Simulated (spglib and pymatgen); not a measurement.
Space group P6/mmm (No. 191); a = b = 5.356 Å, c = 4.394 Å, α = β = 90.00°, γ = 120.00°

```json
[
 {"atom": "Ca", "site": "1a", "symmetry": "6/mmm", "x": "0.0000", "y": "0.0000", "z": "0.0000"},
 {"atom": "Pt", "site": "2c", "symmetry": "-6m2", "x": "0.3333", "y": "0.6667", "z": "0.0000"},
 {"atom": "Pt", "site": "3g", "symmetry": "mmm", "x": "0.5000", "y": "0.5000", "z": "0.5000"}
]
```

Problem. How many optical modes are there at Γ, of which symmetry, and which show in IR and Raman spectra?

Solution. Point group 6/mmm, 6 atoms in the primitive cell, 18 modes. Γ = B1g + E2g + 3A2u + B1u + B2u + 4E1u + E2u. Acoustic: A2u + E1u. IR active: 2A2u + 3E1u. Raman active: E2g. Silent: B1g + B1u + B2u + E2u. (Labels as in phonopy's character tables, standard setting.)

Coordinates from mp-30481 of the Materials Project (computed, not measured). Analysis: spglib and pymatgen, 0.01 Å.
